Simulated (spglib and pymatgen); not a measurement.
CsYbI3 structure problem

The cell below is in an arbitrary setting: basis, origin, orientation and order of atoms are not standard.

```
CELL_PARAMETERS angstrom
      0.00000     0.00000     8.57107
      0.00000   -12.39947     8.57107
      8.78459    12.39947     0.00000
ATOMIC_POSITIONS crystal
  Cs 0.52628 0.31542 0.43658
  Cs 0.08542 0.71564 0.33680
  Cs 0.48564 0.81542 0.93658
  Cs 0.12606 0.21564 0.83680
  I  0.74573 0.28091 0.17956
  I  0.11423 0.26279 0.38395
  I  0.42095 0.19517 0.59382
  I  0.27649 0.25015 0.09382
  I  0.78023 0.33589 0.67956
  I  0.19075 0.83589 0.17956
  I  0.83147 0.69517 0.09382
  I  0.49747 0.76827 0.38943
  I  0.86597 0.75015 0.59382
  I  0.33521 0.78091 0.67956
  I  0.60875 0.26827 0.88943
  I  0.00295 0.76279 0.88395
  Yb 0.80585 0.01553 0.88669
  Yb 0.30585 0.01553 0.38669
  Yb 0.30585 0.51553 0.88669
  Yb 0.80585 0.51553 0.38669
```

Problem. Reduce this cell to its standard setting and name the space group.

Solution. Orthorhombic, point group mmm, Pearson symbol oP20; the primitive cell holds 20 atoms. Sites, in one of the equivalent choices of origin:

Space group Pnma (No. 62); a = 8.7846 Å, b = 12.3995 Å, c = 8.5711 Å, α = β = γ = 90.00°

```csv
atom,site,symmetry,x,y,z
Cs,4c,.m.,0.4501,0.2500,0.0203
Yb,4a,-1,0.0000,0.0000,0.0000
I,4c,.m.,0.0027,0.2500,0.9444
I,8d,1,0.2071,0.0275,0.2947
```

Coordinates from mp-1185576 of the Materials Project (computed, not measured). By spglib and pymatgen, symprec 0.01 Å.
